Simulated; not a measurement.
# 1T-GeClI bilayer (AA) in a perpendicular field, part 3 of 3

Aim: how the 1T-GeClI bilayer (AA) screens a field along its normal, and what the field does to its bands. A positive field points along +c.

Plane-wave DFT, PBE-D3(BJ), built-in PAW (the session's first sound run).

So far, gap along the path (eV): step 3 (single point, field 0) 1.94; step 5 (field -0.05 V/Å) 2.01; step 6 (field 0.1 V/Å) 1.79; step 7 (field 0.2 V/Å) 1.65; step 8 (field 0.3 V/Å) 1.51.

## 9. Response, atoms held

This step: plane-wave DFT, PBE-D3(BJ), built-in PAW; response to a field along the normal, atoms held.

The dipoles give the slope, and the difference of two potentials shows where the field is screened.

Numbers from this step:

| Item | Value |
| --- | --- |
| equivalent conductor thickness p/(ε₀AE) | 9.850 Å |
| distance between the outer atoms | 9.573 Å |

Dipole of the cell against applied field:

```csv
applied field (V/Å),dipole of the cell (e·Å)
-0.050,-0.148
0.000,-0.109
0.050,-0.0704
0.100,-0.0314
0.200,0.0469
0.300,0.125
```

Local field over the applied field, running mean. From the potentials at -0.05 and 0.05 V/Å; running mean over 2.5 Å. Table of local field over applied field by z:

| z (Å) | local field over applied field |
| --- | --- |
| 4.5 | 0.998 |
| 5.0 | 0.995 |
| 5.5 | 0.986 |
| 6.0 | 0.959 |
| 6.5 | 0.897 |
| 7.0 | 0.778 |
| 7.5 | 0.616 |
| 8.0 | 0.437 |
| 8.5 | 0.270 |
| 9.0 | 0.142 |
| 9.5 | 0.0790 |
| 10.0 | 0.0621 |
| 10.5 | 0.0672 |
| 11.0 | 0.0929 |
| 11.5 | 0.142 |
| 12.0 | 0.222 |
| 12.5 | 0.327 |
| 13.0 | 0.418 |
| 13.5 | 0.450 |
| 14.0 | 0.418 |
| 14.5 | 0.330 |
| 15.0 | 0.213 |
| 15.5 | 0.117 |
| 16.0 | 0.0728 |
| 16.5 | 0.0627 |
| 17.0 | 0.0735 |
| 17.5 | 0.105 |
| 18.0 | 0.165 |
| 18.5 | 0.268 |
| 19.0 | 0.417 |
| 19.5 | 0.586 |
| 20.0 | 0.744 |
| 20.5 | 0.872 |
| 21.0 | 0.950 |
| 21.5 | 0.983 |
| 22.0 | 0.995 |
| 22.5 | 0.999 |
| 23.0 | 1.000 |

Electrons, planar mean, per unit field. The induced electron density by z:

```csv
z (Å),induced electron density (e/Å³ per V/Å)
4.5,6.0e-6
5.0,2.0e-5
5.5,6.3e-5
6.0,1.9e-4
6.5,5.3e-4
7.0,0.00134
7.5,0.00277
8.0,0.00337
8.5,0.00158
9.0,8.1e-4
9.5,8.0e-5
10.0,-4.8e-4
10.5,-3.6e-4
11.0,3.4e-4
11.5,-3.7e-4
12.0,-0.00112
12.5,-0.00183
13.0,-0.00233
13.5,-4.2e-4
14.0,0.00204
14.5,0.00269
15.0,0.00145
15.5,3.8e-4
16.0,-1.9e-5
16.5,-5.1e-4
17.0,-2.7e-4
17.5,3.6e-4
18.0,-6.5e-4
18.5,-0.00140
19.0,-0.00228
19.5,-0.00311
20.0,-0.00178
20.5,-6.9e-4
21.0,-2.3e-4
21.5,-6.9e-5
22.0,-2.0e-5
22.5,-5.3e-6
23.0,-1.4e-6
```

The smaller of the gaps on the path and on the k-mesh, counted as 0 under 0.03 eV. The gap by applied field:

```
applied field (V/Å)  gap (eV)
             -0.050      2.01
              0.000      1.94
              0.050      1.87
              0.100      1.79
              0.200      1.65
              0.300      1.51
```

By hand: between -0.05 and 0.05 V/Å the dipole changes by 0.07801 e·Å, a slope of 0.7801 e·Å²/V. A perfect conductor of thickness t has p = ε₀AEt, so t = 180.95 × 0.7801 / 14.337 = 9.85 Å (e/ε₀ = 180.95 V·Å, A in Å²).

The induced dipole is that of a conductor 9.85 Å thick.

## 10. With spin-orbit coupling, k-mesh 12×12×1

This step: plane-wave DFT, PBE, fully relativistic PAW with spin-orbit coupling.

Heavy atoms split their bands by spin-orbit coupling, so this run uses fully relativistic files and two-component states.

Input file input.yaml:

```yaml
crystal:
  lattice:
    - [4.0688086431, 0.0, 0.0]
    - [-2.0344043215, 3.523691648, 0.0]
    - [0.0, 0.0, 27.5731129745]
  atoms:
    - { symbol: I, position: [0.6666666667, 0.3333333333, 0.3264049296] }
    - { symbol: Ge, position: [0.0, 0.0, 0.3932920747] }
    - { symbol: Cl, position: [0.3333333333, 0.6666666667, 0.4421957788] }
    - { symbol: I, position: [0.6666666667, 0.3333333333, 0.5575188517] }
    - { symbol: Ge, position: [0.0, 0.0, 0.6243989412] }
    - { symbol: Cl, position: [0.3333333333, 0.6666666667, 0.6735950704] }
kpoints:
  mp_grid: { grid: [12, 12, 1] }
  band_path: { path: [[0, 0, 0], [0.12, 0, 0]], npoints: 24 }
hamiltonian:
  xc: pbe
  pseudopotentials: { kind: paw_fr }
magnetization:
  noncollinear: true
  spin_orbit: true
scf:
  occupations: { method: fermi_dirac, width: 0.02585 }
  convergence: { dr2_threshold: 1.0e-09 }
efield:
  axis: 3
  dipole_correction: true
  ramp_position: 0.97
  ramp_width: 0.06
  amplitude: 0
output:
  write_potential: true
  write_density: true
  volumetric_format: npy
```

On the command line:

```console
$ dft run input.yaml --threads 4 --pin off --max-ram 6144MiB --backend cpu --events-out ev --progress --plain --runs-dir out
```

Numbers of over 12 decimals in the logs are rounded to 6 here.

Output:

```text
[...]
non-collinear run that drives no moment, with spin-orbit: no starting moment large enough to seed its density (crystal.atoms[].spin), no starting occupations that ask for one, no magnetisation constraint and no magnetic field, so the semilocal B_xc is pinned to zero
Crystal: 6 atoms, lattice volume = 395.322 Å³
Basis set: ecut = 420 eV, 7701 PW (Γ)
Bands: 92, of which v1, the nominal top of the filled ones, is band 76 counted from 1 (75 counted from 0)
Symmetry: 6 space group operations + 6 with time reversal
[...]
k-points: 19 of 144 (time reversal used)
Projection manifold: j_resolved (fully-relativistic pseudo-atomic orbitals)
[...]
SCF iter   1: F=—  HF=-25784.819149 eV  |F-HF|=—  |Δ(HF+E_count)|=         —  Δρ=1.47e-2  dr2=1.95e0  dr2_m=0.00e0 (ungated)  ethr=2.60e-3  |M|=0.00e0 ∫|m|=0.00e0 μB  |m|>n=0.0e0 m-floor=0.0e0 τ_xc=0.0e0  β_m=0.30  p=-0.000 e·Å  D=-5.82e-7 V/Å  ΔV_dip=0.00 eV  dr2_dipole=1.00e-1  V_vac-E_F(+/−)=4.98/4.98 eV  ⟨swp⟩=1.6  Hψ=11524  notcnv=0
[...]
spin=Noncollinear: Resta preconditioning applied to the charge; magnetization (m_x, m_y, m_z) channels mix plain (no charge-response kernel on spin).
SCF iter   2: F=—  HF=-25784.386777 eV  |F-HF|=—  |Δ(HF+E_count)|=   4.32e-1  Δρ=7.97e-3  dr2=4.56e-1  dr2_m=0.00e0 (ungated)  ethr=2.56e-3  |M|=0.00e0 ∫|m|=0.00e0 μB  |m|>n=0.0e0 m-floor=0.0e0 τ_xc=0.0e0  β_m=0.41  p=-0.090 e·Å  D=-4.14e-2 V/Å  ΔV_dip=1.14 eV  dr2_dipole=4.11e-5  V_vac-E_F(+/−)=5.67/4.53 eV  ⟨swp⟩=3.2  Hψ=3478  notcnv=0  defer=51
[...]
SCF iter  12: F=-25784.307933 eV  HF=-25784.307933 eV  |F-HF|=1.20e-10  |Δ(HF+E_count)|=   3.15e-9  Δρ=2.25e-7  dr2=4.86e-10  dr2_m=0.00e0 (ungated)  ethr=1.32e-12  |M|=0.00e0 ∫|m|=0.00e0 μB  |m|>n=0.0e0 m-floor=0.0e0 τ_xc=0.0e0  p=-0.113 e·Å  D=-5.16e-2 V/Å  ΔV_dip=1.42 eV  dr2_dipole=1.20e-10  V_vac-E_F(+/−)=5.76/4.34 eV  ⟨swp⟩=15.2  Hψ=7651  notcnv=0
SCF 1 converged in 12 iterations: F = -25784.307933 eV  dr2 = 4.86e-10
[...]
SCF converged after 12 iterations
Magnetization: |M| = 0.0000 μB,  M = (+0.0000, +0.0000, +0.0000) μB
Absolute magnetization: 0.0000 μB (∫|m|)
  site 0: m = (+0.0000, +0.0000, +0.0000) μB, |m| = 0.0000 μB  (R = 1.23 Å)
  site 1: m = (+0.0000, +0.0000, +0.0000) μB, |m| = 0.0000 μB  (R = 1.12 Å)
  site 2: m = (+0.0000, +0.0000, +0.0000) μB, |m| = 0.0000 μB  (R = 1.12 Å)
  site 3: m = (+0.0000, +0.0000, +0.0000) μB, |m| = 0.0000 μB  (R = 1.23 Å)
  site 4: m = (+0.0000, +0.0000, +0.0000) μB, |m| = 0.0000 μB  (R = 1.12 Å)
  site 5: m = (+0.0000, +0.0000, +0.0000) μB, |m| = 0.0000 μB  (R = 1.12 Å)
Free energy (F): -25784.307933 eV
[...]
Internal energy: -25784.307933 eV  (E = F + TS)
E sigma→0 (E₀):  -25784.307933 eV
Fermi energy:    0.007421 eV
Dipole field:    D = -0.051612 V/Å  (p = -0.112757 e·Å, saw-weighted, corrected)
Work function:   Φ+ = 5.7613 eV   Φ− = 4.3382 eV
[...]
--- Band table (eV; the first three rows and the last of 19) ---
  k-point 0: bands = [... 72 lower, -1.2028, -1.2028, -1.0585, -1.0585, 0.8535, 0.8535, 1.5782, 1.5782, ... 12 higher]
  k-point 1: bands = [... 72 lower, -1.4927, -1.2350, -1.0665, -1.0171, 1.0029, 1.1543, 1.6284, 1.6835, ... 12 higher]
  k-point 2: bands = [... 72 lower, -1.6441, -1.4380, -1.0531, -0.9278, 1.1448, 1.2454, 1.8535, 1.9503, ... 12 higher]
  k-point 18: bands = [... 72 lower, -1.9647, -1.7684, -1.2321, -1.0379, 2.0287, 2.0638, 2.6847, 2.7471, ... 12 higher]
```

Elapsed: 69 s, on 4 threads of Intel Xeon Platinum 8559C (Emerald Rapids), shared host; peak memory 3.3 GiB; 4.5 min of CPU time.

This step gave:

| Item | Value |
| --- | --- |
| gap on the k-mesh | 1.753 eV |
| dipole along the normal | -0.1128 e·Å |
| gap along the path | 1.815 eV |
| smallest direct gap along the path | 1.907 eV |
| step between the vacuum levels | 1.423 eV |
| ionisation energy, upper face | 6.668 eV |
| electron affinity, upper face | 4.915 eV |
| ionisation energy, lower face | 5.245 eV |
| gap, the smaller of path and mesh | 1.753 eV |

The electronic bands at the labelled points (eV, zero at the Fermi level of the run, which the smearing sets inside the gap):

```csv
point,band 73,band 74,band 75,band 76,band 77,band 78,band 79,band 80
Γ,-1.21,-1.21,-1.07,-1.07,0.85,0.85,1.57,1.57
halfway,-1.40,-1.20,-1.08,-1.05,0.92,1.04,1.60,1.62
end,-1.64,-1.33,-1.06,-0.97,1.09,1.24,1.75,1.77
```

The gap is 1.75 eV, with the valence edge 6.67 eV and the conduction edge 4.92 eV under the upper vacuum level.

## 11. Spin splitting near the zone centre, field 0

This step: plane-wave DFT, PBE, fully relativistic PAW with spin-orbit coupling; spin splitting near the zone centre.

Levels that meet at the zone centre are followed outwards; a split that grows in proportion to k gives the Rashba parameter as ΔE/2k.

This step gave:

| Item | Value |
| --- | --- |
| largest split over 2k that stays linear in k | 0.9926 eV Å |

Groups of levels that meet at the zone centre and whose split, tested at two k, grows in proportion to k or stays under 1 meV; groups that fail this test are left out. Spin splitting, by row:

| level at the first point (eV from the Fermi level) | states | split at k = 0.027 1/A (eV) | split over 2k (eV Å) |
| --- | --- | --- | --- |
| -1.744 | 2 | 1.00e-4 | 0 |
| -1.21 | 2 | 0.0531 | 0.9926 |
| 0.8461 | 2 | 0.0297 | 0.5552 |
| 2.329 | 2 | 0.0221 | 0.4131 |

## 12. With spin-orbit coupling, k-mesh 12×12×1, field 0.3 V/Å

This step: plane-wave DFT, PBE, fully relativistic PAW with spin-orbit coupling.

The same in a field along the normal.

input.yaml, as its differences from that of step 10:

```diff
@@ -29,3 +29,3 @@
   ramp_width: 0.06
-  amplitude: 0
+  amplitude: 0.3
 output:
```

Output:

```text
[...]
Crystal: 6 atoms, lattice volume = 395.322 Å³
Basis set: ecut = 420 eV, 7701 PW (Γ)
Bands: 92, of which v1, the nominal top of the filled ones, is band 76 counted from 1 (75 counted from 0)
Symmetry: 6 space group operations + 6 with time reversal
[...]
k-points: 19 of 144 (time reversal used)
[...]
k-point 1: bands = [... 72 lower, -1.4045, -1.1091, -0.9277, -0.8778, 0.7460, 0.8890, 1.3729, 1.4620, ... 12 higher]
  k-point 2: bands = [... 72 lower, -1.6041, -1.3083, -0.9030, -0.7772, 0.8892, 0.9900, 1.7231, 1.7471, ... 12 higher]
  k-point 18: bands = [... 72 lower, -2.0835, -2.0274, -1.0720, -0.8806, 1.7708, 1.8080, 2.4214, 2.4894, ... 12 higher]
[key lines of the parts left out:]
SCF converged after 13 iterations
Magnetization: |M| = 0.0000 μB,  M = (+0.0000, +0.0000, +0.0000) μB
Free energy (F): -25784.309330 eV
Fermi energy:    -0.047136 eV
Dipole field:    D = 0.056000 V/Å  (p = 0.122344 e·Å, saw-weighted, corrected)
```

The job ended after 69 s (4 threads; peak memory 3.3 GiB; 4.6 min of CPU time).

This step gave:

```yaml
gap_on_the_k_mesh: 1.335 eV
dipole_along_the_normal: 0.1223 e·Å
gap_along_the_path: 1.407 eV
smallest_direct_gap_along_the_path: 1.510 eV
gap_the_smaller_of_path_and_mesh: 1.335 eV
```

The dipole is 0.122 e·Å, and the gap 1.335 eV.

## 13. Spin splitting near the zone centre, field 0.3 V/Å

This step: plane-wave DFT, PBE, fully relativistic PAW with spin-orbit coupling; spin splitting near the zone centre.

Numbers from this step:

* largest split over 2k that stays linear in k: 1.350 eV Å

## 14. A changed input: efield.amplitude = -0.3

This step: plane-wave DFT, PBE-D3(BJ), built-in PAW.

A run with a changed input: it repeats the earlier run at 0.05 V/Å with efield.amplitude from 0.05 to -0.3.

input.yaml, the sections that differ from step 12:

```yaml
kpoints:
  mp_grid: { grid: [18, 18, 1] }
  band_path:
    path: [[0, 0, 0], [0.5, 0, 0], [0.33333333, 0.33333333, 0], [0, 0, 0]]
    npoints: 16
hamiltonian:
  xc: pbe
  dispersion: d3bj
scf:
  occupations: { method: fermi_dirac, width: 0.02585 }
  convergence: { dr2_threshold: 1.0e-10 }
efield:
  axis: 3
  dipole_correction: true
  ramp_position: 0.97
  ramp_width: 0.06
  amplitude: -0.3
# crystal, output: as in step 12
# magnetization: removed
```

Output:

```text
[...]
Crystal: 6 atoms, lattice volume = 395.322 Å³
Basis set: ecut = 420 eV, 7701 PW (Γ)
Bands: 46, of which v1, the nominal top of the filled ones, is band 38 counted from 1 (37 counted from 0)
Symmetry: 6 space group operations
[...]
k-points: 37 of 324 (time reversal used)
[...]
SCF iter  13: F=-25779.381457 eV  HF=-25779.381457 eV  |F-HF|=5.82e-11  |Δ(HF+E_count)|=  4.04e-10  Δρ=7.87e-8  dr2=3.19e-11  ethr=1.00e-12  p=-0.343 e·Å  D=-1.57e-1 V/Å  ΔV_dip=4.33 eV  dr2_dipole=7.28e-14  V_vac-E_F(+/−)=3.38/6.62 eV  ⟨swp⟩=12.9  Hψ=6252  notcnv=0
SCF 1 converged in 13 iterations: F = -25779.381457 eV  dr2 = 3.19e-11
[...]
SCF converged after 13 iterations
Free energy (F): -25779.381457 eV
[...]
Internal energy: -25779.381457 eV  (E = F + TS)
E sigma→0 (E₀):  -25779.381457 eV
Fermi energy:    -0.004138 eV
Dipole field:    D = -0.157029 V/Å  (p = -0.343060 e·Å, saw-weighted, corrected)
Work function:   not extracted (applied field tilts the vacuum); planar V_es + V_field profile in the machine report
[...]
--- Band table (eV; the first three rows and the last of 37) ---
  k-point 0: bands = [... 34 lower, -1.7681, -1.5502, -1.5502, -1.5414, 1.1347, 1.4214, 1.9887, 1.9887, ... 4 higher]
  k-point 1: bands = [... 34 lower, -1.7917, -1.6580, -1.5733, -1.4250, 1.2532, 1.5242, 1.9894, 2.0281, ... 4 higher]
  k-point 2: bands = [... 34 lower, -1.8574, -1.6372, -1.6008, -1.3284, 1.4300, 1.6790, 2.0763, 2.1362, ... 4 higher]
  k-point 36: bands = [... 34 lower, -2.7645, -2.4280, -1.6488, -1.3223, 2.2791, 2.7373, 3.0074, 3.0107, ... 4 higher]
```

Elapsed: 17 s, on 4 threads; peak memory 1.2 GiB; 67 s of CPU time.

This step gave:

* gap on the k-mesh: 2.370 eV
* dipole along the normal: -0.3431 e·Å
* gap along the path: 2.362 eV
* smallest direct gap along the path: 2.651 eV
* gap, the smaller of path and mesh: 2.362 eV

The electronic bands at the labelled points (eV, zero at the Fermi level of the run, which the smearing sets inside the gap):

```csv
point,band 35,band 36,band 37,band 38,band 39,band 40,band 41,band 42
Γ,-1.76,-1.55,-1.55,-1.54,1.14,1.43,1.99,1.99
halfway,-2.11,-1.88,-1.63,-1.33,1.51,1.87,2.52,2.78
M,-2.40,-2.19,-2.15,-1.92,1.87,2.20,2.82,2.88
halfway,-2.62,-2.51,-1.73,-1.52,2.38,2.58,2.68,2.96
K,-2.76,-2.42,-1.64,-1.32,2.28,2.74,3.01,3.01
halfway,-2.34,-2.23,-1.47,-1.24,1.93,2.18,2.38,2.69
Γ,-1.76,-1.55,-1.55,-1.54,1.14,1.43,1.99,1.99
```

```csv
quantity,this run,earlier run,difference
dipole along the normal (e·Å),-0.3431,-0.07041,-0.27
gap along the path (eV),2.362,1.866,0.50
smallest direct gap along the path (eV),2.651,2.206,0.44
gap on the k-mesh (eV),2.370,1.875,0.49
```

The applied field differs, and the slope found earlier predicts a dipole of -0.344 e·Å; this run gives -0.343 e·Å, in line with it.

Besides the dipole, what moves beyond 0.01 in its unit (for the dipole 0.5 % and 5e-5 e·Å): gap along the path (+0.496 eV), gap on the k-mesh (+0.495 eV) and smallest direct gap along the path (+0.445 eV).

## 15. Varying the input

An input spoilt on purpose, to show how the run answers: it repeats the earlier run at 0.05 V/Å with crystal.atoms[5].position to [0.74039832, 0.33333333, 0.32640493], and scf.max_iter set to 80.

input.yaml, as its differences from that of step 14:

```diff
@@ -11,3 +11,3 @@
     - { symbol: Ge, position: [0.0, 0.0, 0.6243989412] }
-    - { symbol: Cl, position: [0.3333333333, 0.6666666667, 0.6735950704] }
+    - { symbol: Cl, position: [0.74039832, 0.33333333, 0.32640493] }
 kpoints:
@@ -23,2 +23,3 @@
   convergence: { dr2_threshold: 1.0e-10 }
+  max_iter: 80
 efield:
@@ -28,3 +29,3 @@
   ramp_width: 0.06
-  amplitude: -0.3
+  amplitude: 0.05
 output:
```

Output:

```text
[...]
Crystal: 6 atoms, lattice volume = 395.322 Å³
Basis set: ecut = 420 eV, 7701 PW (Γ)
Bands: 46, of which v1, the nominal top of the filled ones, is band 38 counted from 1 (37 counted from 0)
Symmetry: 1 space group operations
[...]
k-points: 164 of 324 (time reversal used)
[...]
SCF iter   1: F=—  HF=-22390.831717 eV  |F-HF|=—  |Δ(HF+E_count)|=         —  Δρ=3.88e-1  dr2=1.82e3  ethr=3.10e-3  p=0.042 e·Å  D=1.93e-2 V/Å  ΔV_dip=-0.53 eV  dr2_dipole=4.60e2  V_vac-E_F(+/−)=9.02/8.28 eV  ⟨swp⟩=21.7  Hψ=80320  notcnv=0  defer=198
[...]
SCF iter  50: F=-22324.974405 eV  HF=-22324.974405 eV  |F-HF|=2.18e-11  |Δ(HF+E_count)|=  3.64e-12  Δρ=7.60e-8  dr2=8.49e-11  ethr=1.00e-12  p=-0.023 e·Å  D=-1.04e-2 V/Å  ΔV_dip=0.29 eV  dr2_dipole=7.96e-12  V_vac-E_F(+/−)=4.03/2.48 eV  ⟨swp⟩=2.0  Hψ=9824  notcnv=0
SCF 1 converged in 50 iterations: F = -22324.974405 eV  dr2 = 8.49e-11
[...]
SCF converged after 50 iterations
Free energy (F): -22324.974405 eV
[...]
Internal energy: -22324.924359 eV  (E = F + TS)
E sigma→0 (E₀):  -22324.949382 eV
Entropy (-TS):   -0.050047 eV (-8.341 meV/atom)
Fermi energy:    1.269987 eV
Dipole field:    D = -0.010400 V/Å  (p = -0.022722 e·Å, saw-weighted, corrected)
Work function:   not extracted (applied field tilts the vacuum); planar V_es + V_field profile in the machine report
[...]
--- Band table (eV; the first three rows and the last of 164) ---
  k-point 0: bands = [... 34 lower, 0.3397, 0.5564, 0.6775, 1.2515, 1.3227, 1.3401, 1.3858, 1.4371, ... 4 higher]
  k-point 1: bands = [... 34 lower, 0.3119, 0.5685, 0.7095, 1.2582, 1.3271, 1.3826, 1.4103, 1.4450, ... 4 higher]
  k-point 2: bands = [... 34 lower, 0.2755, 0.6110, 0.7691, 1.2747, 1.3231, 1.3827, 1.4518, 1.5143, ... 4 higher]
  k-point 163: bands = [... 34 lower, 0.6629, 1.0302, 1.1656, 1.2587, 1.3177, 1.4829, 1.5399, 1.5860, ... 4 higher]
```

The job ended after 3.3 min (4 threads; peak memory 3 GiB; 13 min of CPU time).

```csv
quantity,this run,earlier run,difference
dipole along the normal (e·Å),-0.02272,-0.07041,0.048
```

It moves by +0.0477 e·Å.

The fault (atoms that overlap) shows in the results, which are not taken further.

## 16. Results

| Quantity | Value |
| --- | --- |
| gap without field | 1.94 eV |
| ionisation energy, upper face | 6.81 eV |
| electron affinity, upper face | 4.87 eV |
| step between the vacuum levels | 1.38 eV |
| equivalent conductor thickness, atoms held | 9.85 Å |
| largest split over 2k that stays linear in k at 0 V/Å | 0.993 eV Å |
| largest split over 2k that stays linear in k at 0.3 V/Å | 1.35 eV Å |

**Reading.** The induced dipole equals that of a perfect conductor 9.85 Å thick, while the outer atoms lie 9.57 Å apart; an out-of-plane ε follows only once a thickness t is chosen, by 1 − 1/ε = 9.85 Å / t. The two faces differ: the vacuum level above lies 1.38 eV higher than the one below. The gap goes from 1.94 eV to 1.51 eV at 0.3 V/Å. With the field reversed the gap is 2.01 eV at -0.05 V/Å. Semilocal functionals give gaps that are too small, and excitons are not included. The field series itself is without spin-orbit coupling.

[Logs are printed without paths, hosts, clocks, repeated set-up lines and the standing remarks that a program may print on its own settings, such as how far it seeks lower states.]

[Hosts, paths, dates, database ids (printed as entryN), source tags and the programs' standing remarks are cut or masked in the printed files.]

[Maps of the electrostatic potential energy from the program leave out the sawtooth potential of an applied field or a dipole correction, so their vacuum need not be flat; planar profiles and work functions include it.]
